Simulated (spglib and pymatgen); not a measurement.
La2Pd2Pb: a form to analyse

```yaml
crystal:
  lattice:
    - [8.07943, 0.00000, 0.00000]
    - [0.00000, 8.07943, 0.00000]
    - [0.00000, 0.00000, 3.87778]
  atoms:
    - { symbol: La, position: [0.17873, 0.67873, 0.50000] }
    - { symbol: La, position: [0.82127, 0.32127, 0.50000] }
    - { symbol: La, position: [0.32127, 0.17873, 0.50000] }
    - { symbol: La, position: [0.67873, 0.82127, 0.50000] }
    - { symbol: Pd, position: [0.12293, 0.37707, 0.00000] }
    - { symbol: Pd, position: [0.87707, 0.62293, 0.00000] }
    - { symbol: Pd, position: [0.62293, 0.12293, 0.00000] }
    - { symbol: Pd, position: [0.37707, 0.87707, 0.00000] }
    - { symbol: Pb, position: [0.00000, 0.00000, 0.00000] }
    - { symbol: Pb, position: [0.50000, 0.50000, 0.00000] }
```

Problem. Give the reciprocal lattice vectors (with 2π) and the volume of the Brillouin zone.

Solution. rows in 1/Å:
```
0.7777  0.0000  0.0000
0.0000  0.7777  0.0000
0.0000  0.0000  1.6203
```

Zone volume 0.9799 Å⁻³.

Problem. How many irreducible k-points remain of a Γ-centred 6×6×12 mesh, with time reversal?

Solution. 70 of 432.

Structure: Materials Project mp-20301, relaxed with DFT. Analysis: spglib and pymatgen, 0.01 Å.
